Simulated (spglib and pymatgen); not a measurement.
Pr3Se3N: one structure

Space group Pnma (No. 62); a = 12.9275 Å, b = 4.1689 Å, c = 13.6252 Å, α = β = γ = 90.00°

```csv
atom,site,symmetry,x,y,z
Pr,4c,.m.,0.2121,0.2500,0.3640
Pr,4c,.m.,0.0738,0.2500,0.1313
Pr,4c,.m.,0.0397,0.2500,0.6525
Se,4c,.m.,0.2273,0.7500,0.1928
Se,4c,.m.,0.0896,0.2500,0.8921
Se,4c,.m.,0.1329,0.7500,0.4976
N,4c,.m.,0.0439,0.2500,0.2971
```

Primitive lattice vectors (Å):
```
12.9275   0.0000   0.0000
 0.0000   4.1689   0.0000
 0.0000   0.0000  13.6252
```

Task: Compute the reciprocal basis b1, b2, b3 (a_i·b_j = 2π δ_ij).

Result: rows in 1/Å:
```
0.4860  0.0000  0.0000
0.0000  1.5071  0.0000
0.0000  0.0000  0.4611
```

Zone volume 0.3378 Å⁻³.

Task: Reduce the Γ-centred 4×8×4 Monkhorst–Pack mesh by symmetry and time reversal: how many points are left?

Result: 45 of 128.

Coordinates from mp-1209746 of the Materials Project (computed, not measured). Worked out with spglib and pymatgen to 0.01 Å.
